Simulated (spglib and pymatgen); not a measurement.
```yaml
crystal:
  lattice:
    - [0.00000, 5.09444, 5.09444]
    - [5.09444, 0.00000, 5.09444]
    - [5.09444, 5.09444, 0.00000]
  atoms:
    - { symbol: Dy, position: [0.12500, 0.62500, 0.12500] }
    - { symbol: Dy, position: [0.12500, 0.12500, 0.12500] }
    - { symbol: Dy, position: [0.62500, 0.12500, 0.12500] }
    - { symbol: Dy, position: [0.12500, 0.12500, 0.62500] }
    - { symbol: Pt, position: [0.62500, 0.62500, 0.62500] }
    - { symbol: Pt, position: [0.12500, 0.62500, 0.62500] }
    - { symbol: Pt, position: [0.62500, 0.62500, 0.12500] }
    - { symbol: Pt, position: [0.62500, 0.12500, 0.62500] }
    - { symbol: O, position: [0.28448, 0.71552, 0.71552] }
    - { symbol: O, position: [0.96552, 0.53448, 0.96552] }
    - { symbol: O, position: [0.71552, 0.28448, 0.28448] }
    - { symbol: O, position: [0.53448, 0.96552, 0.53448] }
    - { symbol: O, position: [0.71552, 0.28448, 0.71552] }
    - { symbol: O, position: [0.96552, 0.96552, 0.53448] }
    - { symbol: O, position: [0.28448, 0.71552, 0.28448] }
    - { symbol: O, position: [0.53448, 0.53448, 0.96552] }
    - { symbol: O, position: [0.71552, 0.71552, 0.28448] }
    - { symbol: O, position: [0.53448, 0.96552, 0.96552] }
    - { symbol: O, position: [0.28448, 0.28448, 0.71552] }
    - { symbol: O, position: [0.96552, 0.53448, 0.53448] }
    - { symbol: O, position: [0.00000, 0.00000, 0.00000] }
    - { symbol: O, position: [0.25000, 0.25000, 0.25000] }
```

### Question
Compute the reciprocal basis b1, b2, b3 (a_i·b_j = 2π δ_ij).

### Answer
rows in 1/Å:
```
-0.6167   0.6167   0.6167
 0.6167  -0.6167   0.6167
 0.6167   0.6167  -0.6167
```

Zone volume 0.9380 Å⁻³.

### Question
Reduce the Γ-centred 4×4×4 Monkhorst–Pack mesh by symmetry and time reversal: how many points are left?

### Answer
8 of 64.

Coordinates from mp-1178365 of the Materials Project (computed, not measured). Worked out with spglib and pymatgen to 0.01 Å.
